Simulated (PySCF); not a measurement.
PySCF input for Al(F) cation (AlF), SMILES [F][Al] (connectivity only; charge and spin as stated), charge +1, multiplicity 2, C-PCM-M06-2X/def2-TZVPD. Geometry optimised at B3LYP-D3(BJ)/def2-TZVPD. The multiplicity is an assumed one; other spin states were not compared.

```python
import numpy as np
from pyscf import gto, scf, dft
from pyscf.solvent import pcm

mol = gto.M(
    atom='''
    Al    0.00000000    0.00000000   -0.65801754
    F     0.00000000    0.00000000    0.95046977
    ''',
    basis='def2-TZVPD',
    charge=1,
    spin=1,
    max_memory=1600,
    verbose=3,
)
mf = dft.UKS(mol, xc='m06-2x').density_fit(auxbasis='def2-universal-jkfit')
mf.grids.level = 4
mf.conv_tol = 1e-9
mf.max_cycle = 100
mf.kernel()
fine, coarse = mf.grids, dft.Grids(mol).set(level=1).build(with_non0tab=True)
for _ in range(3):  # follow internal instabilities
    mf.grids = coarse
    mo, _, stable, _ = mf.stability(return_status=True, nroots=4)
    mf.grids = fine
    if stable:
        break
    mf.kernel(mf.make_rdm1(mo, mf.mo_occ))
res = {}
for name, eps in {'water': 78.355, 'dimethylsulfoxide': 46.826, 'benzene': 2.2706}.items():
    s = mf.PCM()
    s.with_solvent.method, s.with_solvent.eps, s.with_solvent.lebedev_order = 'C-PCM', eps, 29
    s.kernel(mf.make_rdm1())
    res[name] = (s.e_tot, eps, s.dip_moment(), s.mo_energy, s.converged)
    print(f'{name}: electrostatic solvation free energy {(s.e_tot - mf.e_tot) * 627.509474:.3f} kcal/mol')
```

Output:

```

WARN: HOMO -0.271439931615753 >= LUMO -0.27143993161576

converged SCF energy = -341.982401805616  <S^2> = 0.75063469  2S+1 = 2.0006346
<class 'pyscf.df.df_jk.DFUKS'> wavefunction is stable in the internal stability analysis

WARN: PCM is an experimental feature. It is still in testing.
Features and APIs may be changed in the future.

converged SCF energy = -342.114623013202  <S^2> = 0.75044012  2S+1 = 2.0004401

WARN: System has nonzero charge 1; the dipole moment is origin-dependent.
Location of origin: [0. 0. 0.]

Dipole moment(X, Y, Z, Debye): -0.00000, -0.00000, -6.12652
water: electrostatic solvation free energy -82.970 kcal/mol

WARN: PCM is an experimental feature. It is still in testing.
Features and APIs may be changed in the future.

converged SCF energy = -342.113446498883  <S^2> = 0.75044121  2S+1 = 2.0004412

WARN: System has nonzero charge 1; the dipole moment is origin-dependent.
Location of origin: [0. 0. 0.]

Dipole moment(X, Y, Z, Debye): -0.00000,  0.00000, -6.11911
dimethylsulfoxide: electrostatic solvation free energy -82.232 kcal/mol

WARN: PCM is an experimental feature. It is still in testing.
Features and APIs may be changed in the future.

converged SCF energy = -342.056663821891  <S^2> = 0.75050575  2S+1 = 2.0005057

WARN: System has nonzero charge 1; the dipole moment is origin-dependent.
Location of origin: [0. 0. 0.]

Dipole moment(X, Y, Z, Debye): -0.00000, -0.00000, -5.78527
benzene: electrostatic solvation free energy -46.600 kcal/mol
```

The run converged.

Cost: roughly 21 core-seconds.
